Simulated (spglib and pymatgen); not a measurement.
Space group P-4m2 (No. 115); a = b = 3.809 Å, c = 8.606 Å, α = β = γ = 90.00°

```csv
atom,site,symmetry,x,y,z
Al,2g,2mm.,0.5000,0.0000,0.2475
Al,1b,-4m2,0.5000,0.5000,0.0000
Nb,2g,2mm.,0.0000,0.5000,0.2504
Ga,1d,-4m2,0.0000,0.0000,0.5000
Ga,1a,-4m2,0.0000,0.0000,0.0000
Ga,1c,-4m2,0.5000,0.5000,0.5000
```

**Question.** How many optical modes are there at Γ, of which symmetry, and which show in IR and Raman spectra?

**Answer.** Point group -42m, 8 atoms in the primitive cell, 24 modes. Γ = 2A1 + 6B2 + 8E. Acoustic: B2 + E. IR active: 5B2 + 7E. Raman active: 2A1 + 5B2 + 7E. Silent: none. (Labels as in phonopy's character tables, standard setting.)

**Question.** Which tensor components does the point group allow?

**Answer.** 
| Property | Value |
|---|---|
| Point group | -42m |
| Centre of inversion | no |
| Chiral (Sohncke) group | no |
| Spontaneous polarisation | forbidden |
| Dielectric tensor | 2 independent; non-zero ε11, ε22, ε33 |
| Piezoelectric tensor | 2 independent; non-zero d15, d24, d31, d32 |
| Elastic tensor | 6 independent; non-zero C11, C12, C13, C22, C23, C33, C44, C55, C66 |

(Cartesian frame: a along x, b in the xy plane; Voigt indices.)

Structure: Materials Project mp-1220675, relaxed with DFT. Analysis: spglib and pymatgen, 0.01 Å.
